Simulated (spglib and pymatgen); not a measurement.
Simulated powder pattern, Cu Kα, λ = 1.54184 Å (kinematic, ideal powder, no thermal factors, no anomalous dispersion; the 14 strongest lines at most, above 1 %, up to 2θ = 90°):

```csv
2θ (°),I/Imax (%)
19.04,13
20.80,45
25.36,50
25.65,100
27.45,14
28.55,65
29.55,59
32.68,33
37.05,22
38.62,21
40.94,22
50.44,27
50.45,16
53.76,13
```

Problem. Which structure gives this pattern?
A) V2CuO6, P-1 (No. 2), a = 3.6544 Å, b = 4.9677 Å, c = 6.7955 Å, α = 76.73°, β = 85.37°, γ = 74.00°
B) VBiO4, I4₁/a, origin choice 1 (No. 88), a = b = 5.1221 Å, c = 11.5921 Å, α = β = γ = 90.00°
C) VCu3Se4, P-43m (No. 215), a = b = c = 5.5752 Å, α = β = γ = 90.00°
D) VBrO, Pmmn, origin choice 1 (No. 59), a = 3.4282 Å, b = 3.7769 Å, c = 8.7053 Å, α = β = γ = 90.00°

Solution. A, V2CuO6, P-1 (No. 2), a = 3.6544 Å, b = 4.9677 Å, c = 6.7955 Å, α = 76.73°, β = 85.37°, γ = 74.00°

Other candidates: VBrO, DFT-relaxed, Materials Project mp-27841; VBiO4, DFT-relaxed, Materials Project mp-23044; VCu3Se4, DFT-relaxed, Materials Project mp-21855.

Structure: Materials Project mp-2234110, relaxed with DFT. (spglib and pymatgen; tolerance 0.01 Å.)
